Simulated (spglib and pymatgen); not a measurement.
**Hg in P6₃/mmc**

Space group P6₃/mmc (No. 194); a = 3.462 Å, b = 3.462 Å, c = 5.488 Å, α = 90.00°, β = 90.00°, γ = 120.00°

| atom | site | symmetry | x | y | z |
|---|---|---|---|---|---|
| Hg | 2c | -6m2 | 0.3333 | 0.6667 | 0.2500 |

Problem. Describe the stacking of atomic layers parallel to (100) and the surface mesh of an ideal cut.

Solution. Surface mesh 3.462 Å × 5.488 Å, angle 90.0°, area 19.00 Å². The stacking repeats (up to a lateral shift) every 2.998 Å. Layers (atoms within 0.1 Å grouped), per mesh:

```
layer  height (Å)  atoms  gap to next (Å)
-----  ----------  -----  ---------------
1            0.00     Hg             1.00
2            1.00     Hg             2.00
```

The structure is the DFT-relaxed one (GGA, GGA+U or r2SCAN) of Materials Project entry mp-1184554. Analysis: spglib and pymatgen, 0.01 Å.
